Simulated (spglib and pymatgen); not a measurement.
**Eu(AgGe)₂ in I4/mmm**

Space group I4/mmm (No. 139); a = 4.3700 Å, b = 4.3700 Å, c = 10.8960 Å, α = 90.00°, β = 90.00°, γ = 90.00°

| atom | site | symmetry | x | y | z |
|---|---|---|---|---|---|
| Eu | 2a | 4/mmm | 0.0000 | 0.0000 | 0.0000 |
| Ag | 4d | -4m2 | 0.0000 | 0.5000 | 0.2500 |
| Ge | 4e | 4mm | 0.0000 | 0.0000 | 0.3886 |

**Question.** Decompose the zone-centre vibrations into irreducible representations and say which are IR or Raman active.

**Answer.** Point group 4/mmm, 5 atoms in the primitive cell, 15 modes. Γ = A1g + B1g + 2Eg + 3A2u + 3Eu. Acoustic: A2u + Eu. IR active: 2A2u + 2Eu. Raman active: A1g + B1g + 2Eg. Silent: none. (Labels as in phonopy's character tables, standard setting.)

The structure is the DFT-relaxed one (GGA, GGA+U or r2SCAN) of Materials Project entry mp-1206337. Analysis: spglib and pymatgen, 0.01 Å.
